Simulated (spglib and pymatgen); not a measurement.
# Cs2NaLaCl6: one structure

```cif
data_Cl24Cs8La4Na4
_chemical_formula_sum 'Cs8 Na4 La4 Cl24'
_space_group_name_H-M_alt 'Fm-3m'
_space_group_IT_number 225
_space_group_name_Hall '-F 4 2 3'
_cell_length_a 11.15909
_cell_length_b 11.15909
_cell_length_c 11.15909
_cell_angle_alpha 90.000
_cell_angle_beta 90.000
_cell_angle_gamma 90.000
loop_
_atom_site_label
_atom_site_type_symbol
_atom_site_symmetry_multiplicity
_atom_site_Wyckoff_symbol
_atom_site_fract_x
_atom_site_fract_y
_atom_site_fract_z
_atom_site_occupancy
Cs1 Cs 8 c 0.25000 0.25000 0.25000 1
Na1 Na 4 b 0.50000 0.50000 0.50000 1
La1 La 4 a 0.00000 0.00000 0.00000 1
Cl1 Cl 24 e 0.00000 0.00000 0.24878 1
```

Question: Treat the ions as point charges Cs +1, Na +1, La +3, Cl -1: what are the Madelung potentials and the lattice sum per formula unit?

Answer: Ewald energy -68.63 eV per Cs2NaLaCl6 (-6622 kJ/mol). Potentials: Cs (8c) -6.95 V, Na (4b) -11.35 V, La (4a) -20.60 V, Cl (24e) 8.37 V (zero of potential: the cell average). This is the point-charge term alone, without repulsion, polarisation or covalency.

Coordinates from mp-1080017 of the Materials Project (computed, not measured). Analysis: spglib and pymatgen, 0.01 Å.
